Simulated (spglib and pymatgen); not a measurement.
A powder of Ba2LuRuO6 is cubic.

Simulated powder pattern, Cu Kα, λ = 1.54184 Å (kinematic, ideal powder, no thermal factors, no anomalous dispersion; the 18 strongest lines at most, above 1 %, up to 2θ = 90°):

```tsv
2θ (°)	I/Imax (%)
18.39	3.0
21.27	1.2
30.25	100
35.64	2.9
43.31	29
47.43	1.7
53.74	40
62.92	18
71.40	18
79.46	6.1
87.33	22
```

### Question
Assign Miller indices and find the cell.

### Answer
With 1/d² = (h² + k² + l²)/a², the values of sin²θ stand in the ratios 3 : 4 : 8 : 11 : 16 : 19 : 24 : 32 : 40 : 48 : 56. Centring F, a = 8.356 Å, b = 8.356 Å, c = 8.356 Å, α = 90.00°, β = 90.00°, γ = 90.00°. Lines: 18.39° (111), 21.27° (200), 30.25° (220), 35.64° (311), 43.31° (400), 47.43° (331), 53.74° (422), 62.92° (440), 71.40° (620), 79.46° (444), 87.33° (642). The structure behind the pattern has space group Fm-3m (No. 225); the lines alone need not fix it.

The structure is the DFT-relaxed one (GGA, GGA+U or r2SCAN) of Materials Project entry mp-6145. Worked out with spglib and pymatgen to 0.01 Å.
